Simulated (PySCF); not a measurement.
Stepwise substitution at one centre (Sn N(CH3)2-H). All species are isolated molecules in the gas phase. One relaxed conformer stands for each flexible species; it need not be the lowest. Strings in code marks are SMILES.

The HOMO–LUMO gap from two functionals at the same geometries (B3LYP-D3(BJ)/def2-SVP), both in PySCF: PBE-D3(BJ)/def2-TZVP and B3LYP-D3(BJ)/def2-TZVP. B3LYP has the VWN-RPA correlation part, as in Gaussian. 

```tsv
species	PBE-D3(BJ)/def2-TZVP (eV)	B3LYP-D3(BJ)/def2-TZVP (eV)
1 of 4 N(CH3)2 replaced by H (`C[N](C)[SnH]([N](C)C)[N](C)C`)	3.65	5.44
2 of 4 N(CH3)2 replaced by H (`C[N](C)[SnH2][N](C)C` (C–N–Sn–N torsion -155°, N–Sn–N–C torsion -155°))	3.86	5.44
3 of 4 N(CH3)2 replaced by H (`C[N](C)[SnH3]`)	3.84	5.47
```

Over these rows, drawn at random from the members with no instability flagged (it was tested for open shells, ions and some series alone), PBE minus B3LYP-D3(BJ): mean -1.67 eV, from -1.79 eV to -1.58 eV.
